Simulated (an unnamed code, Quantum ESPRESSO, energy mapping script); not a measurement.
# VBr2O: energy mapping under PBE+U (3.52 eV), QE, GBRV

Aim: the exchange couplings of VBr2O from the energies of a few collinear orders, and the ordering temperature that they give.

Method: PBE with U = 3.52 eV on V d, ortho-atomic projectors; plane waves, U on orthogonalised atomic orbitals unless named otherwise, collinear spin, no spin–orbit coupling, in Quantum ESPRESSO 7.5.

### 1. The starting structure

The structure is triclinic, space group P-1 (No. 2). The conventional cell has a = 3.604 Å, b = 3.667 Å, c = 7.033 Å, α = 75.12°, β = 75.70°, γ = 89.98°. Nearest to V lie 2 O at 1.80 Å and 4 Br at 2.55 Å. Nearest to Br lie 2 V at 2.55 Å. O has 2 V at 1.80 Å nearest. Farther neighbours and most contacts between anions are not listed.

The cell comes from a database of computed structures, and need not be the one that the compound takes in experiment.

The U corrects the self-interaction that lets semilocal functionals spread d and f electrons too far. Its value here is typed, not computed. These runs use Quantum ESPRESSO.

### 2. A first run with parallel moments

One run in the crystal's own cell, under PBE with U = 2.56 eV on V d, ortho-atomic projectors, Quantum ESPRESSO with GBRV potentials, shows which elements keep a moment. Transition or f elements with 0.3 μB or more enter the spin model; moments induced on other atoms do not.

pw.in reads:

```
&control
  calculation = 'scf'
  prefix = 'pw'
  outdir = './tmp/'
  pseudo_dir = './pseudo/'
  verbosity = 'low'
/
&system
  ibrav = 0
  nat = 4
  ntyp = 3
  ecutwfc = 45
  ecutrho = 360
  nbnd = 26
  occupations = 'smearing'
  smearing = 'fd'
  degauss = 0.00367493
  nspin = 2
  starting_magnetization(1) = 0.1538
/
&electrons
  conv_thr = 1.0e-08
  electron_maxstep = 120
  mixing_beta = 0.3
  mixing_mode = 'plain'
/
ATOMIC_SPECIES
  V 50.9415 V.upf
  Br 79.9040 Br.upf
  O 15.9990 O.upf
CELL_PARAMETERS angstrom
  3.60393272 0.00000000 0.00000000
  0.00097096 3.66722019 0.00000000
  1.73736492 1.80533924 6.57120626
ATOMIC_POSITIONS crystal
  V 0.00000000 0.00000000 0.00000000
  Br 0.86997742 0.36731617 0.26932662
  Br 0.13002258 0.63268383 0.73067338
  O 0.50000000 0.00000000 0.00000000
K_POINTS automatic
  6 6 3 0 0 0
HUBBARD {ortho-atomic}
U V-3d 2.56
```

Command:

```console
> OMP_NUM_THREADS=1 mpirun -n 4 pw.x -nk 4 -in pw.in > pw.out
```

What it wrote:

```text
Program PWSCF v.7.5 starts
[...]
unit-cell volume          =     586.0779 (a.u.)^3
     number of atoms/cell      =            4
[...]
number of electrons       =        33.00
     number of Kohn-Sham states=           26
     kinetic-energy cutoff     =      45.0000  Ry
     charge density cutoff     =     360.0000  Ry
     scf convergence threshold =      1.0E-08
[...]
Exchange-correlation= SLA  PW   PBE  PBE
[...]
Hubbard projectors: ortho-atomic
     Hubbard parameters of DFT+U (Dudarev formulation) in eV:
[...]
atomic species   magnetization
[...]
2 Sym. Ops., with inversion, found
[...]
number of k points=    56  Fermi-Dirac smearing, width (Ry)=  0.0037
[...]
Number of occupied Hubbard levels =    3.0000
     Atomic wfc used for Hubbard projectors are orthogonalized
[...]
iteration #  1     ecut=    45.00 Ry     beta= 0.30
[...]
Number of occupied Hubbard levels =    2.7071
[...]
total energy              =    -270.89306136 Ry
     estimated scf accuracy    <       0.97151552 Ry
     total magnetization       =     1.00 Bohr mag/cell
     absolute magnetization    =     1.85 Bohr mag/cell
     iteration #  2     ecut=    45.00 Ry     beta= 0.30
[...]
total energy              =    -271.04142918 Ry
     estimated scf accuracy    <       0.58437091 Ry
     total magnetization       =     1.06 Bohr mag/cell
     absolute magnetization    =     2.52 Bohr mag/cell
     iteration #  3     ecut=    45.00 Ry     beta= 0.30
[...]
total energy              =    -271.14154503 Ry
     estimated scf accuracy    <       0.15498190 Ry
     total magnetization       =     1.00 Bohr mag/cell
     absolute magnetization    =     1.73 Bohr mag/cell
[...]
total energy              =    -271.16444660 Ry
[...]
iteration # 15     ecut=    45.00 Ry     beta= 0.30
[...]
total energy              =    -271.16444672 Ry
     estimated scf accuracy    <       0.00000003 Ry
     total magnetization       =     1.00 Bohr mag/cell
     absolute magnetization    =     1.58 Bohr mag/cell
     iteration # 16     ecut=    45.00 Ry     beta= 0.30
[...]
Magnetic moment per site  (integrated on atomic sphere of radius R)
     atom   1 (R=0.206)  charge=  9.1727  magn=  0.8795
     atom   2 (R=0.292)  charge=  4.8537  magn= -0.0525
     atom   3 (R=0.292)  charge=  4.8537  magn= -0.0525
     atom   4 (R=0.206)  charge=  5.0093  magn= -0.1328
     End of self-consistent calculation
     =================== HUBBARD OCCUPATIONS ===================
     ------------------------ ATOM    1 ------------------------
     Tr[ns(  1)] (up, down, total) =   2.34221  1.05408  3.39629
     Atomic magnetic moment for atom   1 =   1.28813
     SPIN  1
     eigenvalues:
       0.308  0.309  0.353  0.379  0.993
     eigenvectors (columns):
       0.000  0.000  0.003  0.499  0.866
      -0.999 -0.047 -0.001  0.000  0.000
[...]
occupation matrix ns (before diag.):
[...]
SPIN  2
     eigenvalues:
[...]
eigenvectors (columns):
[...]
occupation matrix ns (before diag.):
[...]
-0.113 -0.000  0.000  0.258  0.000
       0.000 -0.000  0.000  0.000  0.198
     Number of occupied Hubbard levels =    3.3963
     Number of k-points >= 100: set verbosity='high' to print the bands.
     the Fermi energy is     4.6010 ev
!    total energy              =    -271.16444676 Ry
     estimated scf accuracy    <          1.5E-09 Ry
     smearing contrib. (-TS)   =      -0.00004429 Ry
     internal energy E=F+TS    =    -271.16440247 Ry
     The total energy is F=E-TS. E is the sum of the following terms:
     one-electron contribution =    -172.99878739 Ry
     hartree contribution      =      97.28148257 Ry
     xc contribution           =     -79.09133102 Ry
     ewald contribution        =    -116.51451915 Ry
     Hubbard energy            =       0.15875252 Ry
     total magnetization       =     1.00 Bohr mag/cell
     absolute magnetization    =     1.58 Bohr mag/cell
     convergence has been achieved in  16 iterations
=------------------------------------------------------------------------------=
   JOB DONE.
=------------------------------------------------------------------------------=
```

It took 60 s on 4 MPI ranks of Arm Neoverse V1, shared host; peak memory 0.83 GiB; 4 min of CPU time.

Spin moment in the sphere by atom:

```csv
atom,spin moment in the sphere (μB)
V1,0.879
Br2,-0.052
Br3,-0.052
O4,-0.133
```

The run ends ferromagnetic; V carries the moments.

### 3. Parallel start in cell A (8 atoms)

Each cell gets its own parallel run on the same mesh, so that most of the mesh error cancels in the differences.

The potential files are GBRV's for PBE; pw.x takes the functional from them.

pw.in reads:

```
&control
  calculation = 'scf'
  prefix = 'pw'
  outdir = './tmp/'
  pseudo_dir = './pseudo/'
  verbosity = 'low'
/
&system
  ibrav = 0
  nat = 8
  ntyp = 3
  ecutwfc = 45
  ecutrho = 360
  nbnd = 48
  occupations = 'smearing'
  smearing = 'fd'
  degauss = 0.00367493
  nspin = 2
  starting_magnetization(1) = 0.1538
/
&electrons
  conv_thr = 2.0e-08
  electron_maxstep = 120
  mixing_beta = 0.3
  mixing_mode = 'plain'
/
ATOMIC_SPECIES
  V 50.9415 V.upf
  Br 79.9040 Br.upf
  O 15.9990 O.upf
CELL_PARAMETERS angstrom
  -3.60296176 3.66722019 0.00000000
  3.60490368 3.66722019 0.00000000
  -1.73639396 1.86188095 -6.57120626
ATOMIC_POSITIONS crystal
  V 0.00000000 0.00000000 0.00000000
  V 0.50000000 0.50000000 0.00000000
  Br 0.88333268 0.75331010 0.73067338
  Br 0.38333269 0.25331011 0.73067338
  Br 0.61666732 0.74668990 0.26932662
  Br 0.11666731 0.24668989 0.26932662
  O 0.75000000 0.25000000 0.00000000
  O 0.25000000 0.75000000 0.00000000
K_POINTS automatic
  5 4 3 0 0 0
HUBBARD {ortho-atomic}
U V-3d 3.52
```

What it wrote:

```text
[banner, memory and clock lines left out]
Program PWSCF v.7.5 starts
[...]
unit-cell volume          =    1172.1558 (a.u.)^3
     number of atoms/cell      =            8
[...]
number of electrons       =        66.00
     number of Kohn-Sham states=           48
     kinetic-energy cutoff     =      45.0000  Ry
     charge density cutoff     =     360.0000  Ry
     scf convergence threshold =      2.0E-08
[...]
Exchange-correlation= SLA  PW   PBE  PBE
[...]
Hubbard projectors: ortho-atomic
     Hubbard parameters of DFT+U (Dudarev formulation) in eV:
[...]
atomic species   magnetization
[...]
2 Sym. Ops., with inversion, found
[...]
number of k points=    31  Fermi-Dirac smearing, width (Ry)=  0.0037
[...]
Number of occupied Hubbard levels =    6.0000
     Atomic wfc used for Hubbard projectors are orthogonalized
[...]
iteration #  1     ecut=    45.00 Ry     beta= 0.30
[...]
Number of occupied Hubbard levels =    5.3662
[...]
total energy              =    -541.66031238 Ry
     estimated scf accuracy    <       1.95703510 Ry
     total magnetization       =     2.00 Bohr mag/cell
     absolute magnetization    =     3.99 Bohr mag/cell
     iteration #  2     ecut=    45.00 Ry     beta= 0.30
[...]
total energy              =    -541.99310728 Ry
     estimated scf accuracy    <       0.98301489 Ry
     total magnetization       =     2.13 Bohr mag/cell
     absolute magnetization    =     5.35 Bohr mag/cell
     iteration #  3     ecut=    45.00 Ry     beta= 0.30
[...]
total energy              =    -542.16364452 Ry
     estimated scf accuracy    <       0.30383121 Ry
     total magnetization       =     2.00 Bohr mag/cell
     absolute magnetization    =     3.67 Bohr mag/cell
     iteration #  4     ecut=    45.00 Ry     beta= 0.30
[...]
total energy              =    -542.19648564 Ry
     estimated scf accuracy    <       0.06761431 Ry
     total magnetization       =     2.00 Bohr mag/cell
     absolute magnetization    =     4.03 Bohr mag/cell
     iteration #  5     ecut=    45.00 Ry     beta= 0.30
[...]
total energy              =    -542.19527129 Ry
     estimated scf accuracy    <       0.10583416 Ry
     total magnetization       =     2.02 Bohr mag/cell
     absolute magnetization    =     4.35 Bohr mag/cell
     iteration #  6     ecut=    45.00 Ry     beta= 0.30
[...]
total energy              =    -542.20901834 Ry
     estimated scf accuracy    <       0.00564458 Ry
     total magnetization       =     2.00 Bohr mag/cell
     absolute magnetization    =     3.83 Bohr mag/cell
     iteration #  7     ecut=    45.00 Ry     beta= 0.30
[...]
total energy              =    -542.20999837 Ry
     estimated scf accuracy    <       0.00106329 Ry
     total magnetization       =     2.00 Bohr mag/cell
     absolute magnetization    =     3.80 Bohr mag/cell
     iteration #  8     ecut=    45.00 Ry     beta= 0.30
[...]
total energy              =    -542.20991890 Ry
     estimated scf accuracy    <       0.00316490 Ry
     total magnetization       =     2.00 Bohr mag/cell
     absolute magnetization    =     3.64 Bohr mag/cell
     iteration #  9     ecut=    45.00 Ry     beta= 0.30
[...]
total energy              =    -542.21036128 Ry
     estimated scf accuracy    <       0.00010977 Ry
     total magnetization       =     2.00 Bohr mag/cell
     absolute magnetization    =     3.62 Bohr mag/cell
     iteration # 10     ecut=    45.00 Ry     beta= 0.30
[...]
total energy              =    -542.21043343 Ry
     estimated scf accuracy    <       0.00008513 Ry
     total magnetization       =     2.00 Bohr mag/cell
     absolute magnetization    =     3.57 Bohr mag/cell
     iteration # 11     ecut=    45.00 Ry     beta= 0.30
[...]
total energy              =    -542.21051599 Ry
     estimated scf accuracy    <       0.00006611 Ry
     total magnetization       =     2.00 Bohr mag/cell
     absolute magnetization    =     3.48 Bohr mag/cell
     iteration # 12     ecut=    45.00 Ry     beta= 0.30
[...]
total energy              =    -542.21057628 Ry
     estimated scf accuracy    <       0.00000448 Ry
     total magnetization       =     2.00 Bohr mag/cell
     absolute magnetization    =     3.41 Bohr mag/cell
     iteration # 13     ecut=    45.00 Ry     beta= 0.30
[...]
total energy              =    -542.21058963 Ry
     estimated scf accuracy    <       0.00000206 Ry
     total magnetization       =     2.00 Bohr mag/cell
     absolute magnetization    =     3.37 Bohr mag/cell
     iteration # 14     ecut=    45.00 Ry     beta= 0.30
[...]
total energy              =    -542.21059222 Ry
[...]
eigenvalues:
       0.308  0.310  0.358  0.382  0.994
     eigenvectors (columns):
       0.000  0.001  0.003  0.499  0.867
      -0.999 -0.049 -0.003  0.000  0.000
      -0.003 -0.001  1.000 -0.006  0.000
      -0.000 -0.000 -0.005 -0.867  0.499
      -0.049  0.999  0.001 -0.000 -0.000
     occupation matrix ns (before diag.):
       0.842  0.000 -0.000  0.265 -0.000
       0.000  0.308 -0.000  0.000 -0.000
      -0.000 -0.000  0.358  0.000  0.000
       0.265  0.000  0.000  0.535 -0.000
[...]
SPIN  2
     eigenvalues:
[...]
eigenvectors (columns):
[...]
occupation matrix ns (before diag.):
[...]
------------------------ ATOM    2 ------------------------
     Tr[ns(  2)] (up, down, total) =   2.35205  1.01106  3.36311
     Atomic magnetic moment for atom   2 =   1.34100
     SPIN  1
     eigenvalues:
[...]
eigenvectors (columns):
[...]
occupation matrix ns (before diag.):
[...]
SPIN  2
     eigenvalues:
[...]
eigenvectors (columns):
[...]
occupation matrix ns (before diag.):
       0.114 -0.000 -0.000 -0.115  0.000
      -0.000  0.183  0.000 -0.000 -0.000
      -0.000  0.000  0.274  0.000  0.000
      -0.115 -0.000  0.000  0.256 -0.000
       0.000 -0.000  0.000 -0.000  0.185
     Number of occupied Hubbard levels =    6.7262
 ------ SPIN UP ------------
          k = 0.0000 0.0000 0.0000 (  5973 PWs)   bands (ev):
   -61.1948 -61.1934 -35.1963 -35.1415 -34.9329 -34.9303 -34.9233 -34.9177
   -13.3301 -12.2015  -9.8130  -9.3905  -9.1743  -9.0684  -1.7869  -0.2131
    -0.1456   0.3744   0.8462   1.5539   1.6436   1.8556   1.9562   1.9703
     1.9966   2.3083   2.3786   2.5278   2.7029   3.3464   3.4287   3.9718
     4.0123   4.4406   4.8975   5.6215   6.6601   6.8211   7.0282   7.2352
     7.3036   8.6351  10.8676  11.3843  11.9747  12.9319  13.4907  13.6390
          k = 0.0000 0.0000-0.2608 (  5980 PWs)   bands (ev):
   -61.1948 -61.1934 -35.1963 -35.1415 -34.9329 -34.9303 -34.9233 -34.9177
   -13.3288 -12.2015  -9.7199  -9.5039  -9.1745  -9.0682  -1.7869  -0.1433
     0.1245   0.3674   0.8459   1.5733   1.6328   1.7971   1.8922   1.9573
     1.9715   2.3075   2.4856   2.5343   2.7200   3.2528   3.3579   3.5313
[...]
k = 0.1783 0.1752 0.0025 (  5996 PWs)   bands (ev):
[...]
k = 0.1783 0.1752-0.2583 (  5992 PWs)   bands (ev):
[...]
k = 0.1783 0.1752 0.2633 (  5971 PWs)   bands (ev):
[...]
k =-0.3566-0.3504-0.0050 (  5976 PWs)   bands (ev):
[...]
k =-0.3566-0.3504-0.2658 (  5972 PWs)   bands (ev):
[...]
k =-0.1426 0.1402 0.0774 (  5990 PWs)   bands (ev):
[...]
[... cut ...]
[...]
k =-0.3566-0.3504-0.0050 (  5976 PWs)   bands (ev):
[...]
k =-0.3566-0.3504-0.2658 (  5972 PWs)   bands (ev):
[...]
k =-0.1426 0.1402 0.0774 (  5990 PWs)   bands (ev):
[...]
k =-0.1426 0.1402-0.1834 (  5969 PWs)   bands (ev):
[...]
k =-0.1426 0.1402 0.3382 (  5980 PWs)   bands (ev):
[...]
k = 0.0357 0.3154 0.0799 (  5984 PWs)   bands (ev):
[...]
k = 0.0357 0.3154-0.1808 (  5996 PWs)   bands (ev):
[...]
k = 0.0357 0.3154 0.3407 (  5970 PWs)   bands (ev):
[...]
k =-0.4993-0.2101 0.0724 (  5958 PWs)   bands (ev):
[...]
k =-0.4993-0.2101-0.1884 (  5970 PWs)   bands (ev):
[...]
k =-0.4993-0.2101 0.3332 (  5974 PWs)   bands (ev):
[...]
k =-0.3210-0.0350 0.0749 (  5980 PWs)   bands (ev):
[...]
k =-0.3210-0.0350-0.1859 (  5973 PWs)   bands (ev):
[...]
k =-0.3210-0.0350 0.3357 (  5972 PWs)   bands (ev):
[...]
k =-0.2853 0.2805 0.1549 (  5971 PWs)   bands (ev):
[...]
k =-0.2853 0.2805-0.1059 (  5975 PWs)   bands (ev):
[...]
k =-0.2853 0.2805 0.4156 (  5971 PWs)   bands (ev):
[...]
k =-0.1070 0.4556 0.1574 (  5971 PWs)   bands (ev):
[...]
k =-0.1070 0.4556-0.1034 (  5973 PWs)   bands (ev):
[...]
k =-0.1070 0.4556 0.4182 (  5976 PWs)   bands (ev):
[...]
k =-0.6419-0.0699 0.1498 (  5966 PWs)   bands (ev):
[...]
k =-0.6419-0.0699-0.1110 (  5962 PWs)   bands (ev):
[...]
k =-0.6419-0.0699 0.4106 (  5976 PWs)   bands (ev):
[...]
k =-0.4636 0.1053 0.1523 (  5959 PWs)   bands (ev):
[...]
k =-0.4636 0.1053-0.1085 (  5957 PWs)   bands (ev):
[...]
k =-0.4636 0.1053 0.4131 (  5963 PWs)   bands (ev):
[...]
-13.1938 -12.8210  -9.5908  -9.4791  -9.4017  -9.2916  -0.8300   0.4322
     0.5758   0.6229   0.6892   0.8620   1.1532   1.4439   2.1545   2.2082
     2.4483   2.4664   2.5899   2.5979   3.1581   3.7514   3.8029   4.0493
     6.8346   6.9073   7.3115   7.5922   7.7863   7.7964   7.8013   7.8615
     8.5539   9.4878  12.4464  12.5077  12.6395  13.6423  13.8794  13.8997
     the Fermi energy is     4.6525 ev
!    total energy              =    -542.21059283 Ry
     estimated scf accuracy    <          7.2E-09 Ry
     smearing contrib. (-TS)   =      -0.00003110 Ry
     internal energy E=F+TS    =    -542.21056173 Ry
     The total energy is F=E-TS. E is the sum of the following terms:
     one-electron contribution =    -345.78067463 Ry
     hartree contribution      =     194.35340076 Ry
     xc contribution           =    -158.18434432 Ry
     ewald contribution        =    -233.02903831 Ry
     Hubbard energy            =       0.43009476 Ry
     total magnetization       =     2.00 Bohr mag/cell
     absolute magnetization    =     3.36 Bohr mag/cell
     convergence has been achieved in  17 iterations
```

The job ended after 3 min (4 MPI ranks; peak memory 1.3 GiB).

Spin moment in the sphere by atom:

```csv
atom,spin moment in the sphere (μB)
V1,0.914
V2,0.914
Br3,-0.063
Br4,-0.063
Br5,-0.063
Br6,-0.063
O7,-0.152
O8,-0.152
```

The run ends ferromagnetic.

[end of part 1 of 3]

[Logs and program files are shortened in this print: banners, set-up blocks, solver, clock and traceback lines can be left out without a mark of their own.]

[Logs are printed without paths, hosts, clocks, repeated set-up lines and the standing remarks that a program may print on its own settings, such as how far it seeks lower states.]

[Hosts, paths, dates, database ids (printed as entryN), source tags and the programs' standing remarks are cut or masked in the printed files.]

[Where a cell is said to come from a database of computed structures, the database is the Materials Project.]
